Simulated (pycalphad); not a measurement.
CALPHAD calculation (pycalphad, COST 507 light-alloy database (1999)), 1 atm. These are 1990s assessments: newer ones move some temperatures and phases. Amounts are mole fractions of atoms.

Give the equilibrium state of Sn-1.52Zn (at.%) at 460 K.

bct (Sn), fraction 0.990, with 0.55 Zn at.%; hcp (Zn), fraction 0.010, with 99.96 Zn at.%.

Give the equilibrium state of Sn-1.52Zn (at.%) at 480 K.


```
T = 480.00 K, P = 101325 Pa, N = 1 mol of atoms
G = -25839 J/mol, H = 6168 J/mol, S = 66.68 J/(mol K)  (SER reference)
chemical potentials (J/mol): Sn -25890, Zn -22496
phase             fraction      x(Sn)      x(Zn)
BCT_A5              0.8841     0.9956     0.0044
LIQUID              0.1159     0.9023     0.0977
```

BCT_A5 is bct (Sn).
